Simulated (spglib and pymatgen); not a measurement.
## GdZnPO in R-3m

Space group R-3m, hexagonal axes (No. 166); a = b = 3.9355 Å, c = 30.6525 Å, α = β = 90.00°, γ = 120.00°

```
atom  site  symmetry       x       y       z
----  ----  --------  ------  ------  ------
Gd      6c        3m  0.0000  0.0000  0.3804
Zn      6c        3m  0.0000  0.0000  0.1963
P       6c        3m  0.0000  0.0000  0.1125
O       6c        3m  0.0000  0.0000  0.3053
```

What layers does a cut along (012) meet, and what is the surface unit cell?

Surface mesh 3.935 Å × 10.467 Å, angle 90.0°, area 41.19 Å². The stacking repeats (up to a lateral shift) every 3.327 Å. Layers (atoms within 0.1 Å grouped), per mesh:

```tsv
layer	height (Å)	atoms	gap to next (Å)
1	0.02	P Gd	0.53
2	0.55	O Zn	0.73
3	1.28	Zn O	0.53
4	1.81	Gd P	1.54
```

Coordinates from mp-545506 of the Materials Project (computed, not measured). (spglib and pymatgen; tolerance 0.01 Å.)
